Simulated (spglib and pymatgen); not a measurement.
Simulated powder pattern, Co Kα, λ = 1.79026 Å (kinematic, ideal powder, no thermal factors, no anomalous dispersion; the 14 strongest lines at most, above 1 %, up to 2θ = 90°):

```
2θ (°)  I/Imax (%)
------  ----------
11.96          100
24.06           71
31.87           38
32.01           72
38.36           86
44.03           15
44.14           23
47.51           72
53.94           31
62.72           20
65.57           24
70.62           15
78.60           20
84.89           13
```

Q: To which candidate does the pattern belong?
A) ScBr3, P6₃/mmc (No. 194), a = b = 9.9187 Å, c = 3.5243 Å, α = β = 90.00°, γ = 120.00°
B) RbBr, Fm-3m (No. 225), a = b = c = 6.9119 Å, α = β = γ = 90.00°
C) ScCl3, R-3, hexagonal axes (No. 148), a = b = 6.4087 Å, c = 18.2511 Å, α = β = 90.00°, γ = 120.00°
D) ScF3, R-3c, hexagonal axes (No. 167), a = b = 5.7028 Å, c = 13.9601 Å, α = β = 90.00°, γ = 120.00°

A: A, ScBr3, P6₃/mmc (No. 194), a = b = 9.9187 Å, c = 3.5243 Å, α = β = 90.00°, γ = 120.00°

Other candidates: ScF3, DFT-relaxed, Materials Project mp-1078300; ScCl3, DFT-relaxed, Materials Project mp-23309; RbBr, DFT-relaxed, Materials Project mp-22867.

Coordinates from mp-1186984 of the Materials Project (computed, not measured). Worked out with spglib and pymatgen to 0.01 Å.
